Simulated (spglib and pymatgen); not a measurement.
```cif
data_H4B4Na8O12
_chemical_formula_sum 'Na8 B4 H4 O12'
_space_group_name_H-M_alt 'Pnma'
_space_group_IT_number 62
_space_group_name_Hall '-P 2ac 2n'
_cell_length_a 8.68484
_cell_length_b 3.54370
_cell_length_c 9.95542
_cell_angle_alpha 90.000
_cell_angle_beta 90.000
_cell_angle_gamma 90.000
loop_
_atom_site_label
_atom_site_type_symbol
_atom_site_symmetry_multiplicity
_atom_site_Wyckoff_symbol
_atom_site_fract_x
_atom_site_fract_y
_atom_site_fract_z
_atom_site_occupancy
Na1 Na 4 c 0.07206 0.25000 0.60345 1
Na2 Na 4 c 0.17250 0.25000 0.94669 1
B1 B 4 c 0.13735 0.25000 0.24118 1
H1 H 4 c 0.40312 0.25000 0.27132 1
O1 O 4 c 0.49624 0.25000 0.33697 1
O2 O 4 c 0.12849 0.25000 0.37818 1
O3 O 4 c 0.27088 0.25000 0.16835 1
```

Question: What layers does a cut along (010) meet, and what is the surface unit cell?

Answer: Surface mesh 8.685 Å × 9.955 Å, angle 90.0°, area 86.46 Å². The stacking repeats (up to a lateral shift) every 3.544 Å. Layers (atoms within 0.1 Å grouped), per mesh:

```json
[
 {"layer": "1", "height (Å)": "0.00", "atoms": "B2 H2 Na4 O6", "gap to next (Å)": "1.77"},
 {"layer": "2", "height (Å)": "1.77", "atoms": "B2 H2 Na4 O6", "gap to next (Å)": "1.77"}
]
```

Coordinates from mp-556125 of the Materials Project (computed, not measured). Analysis: spglib and pymatgen, 0.01 Å.
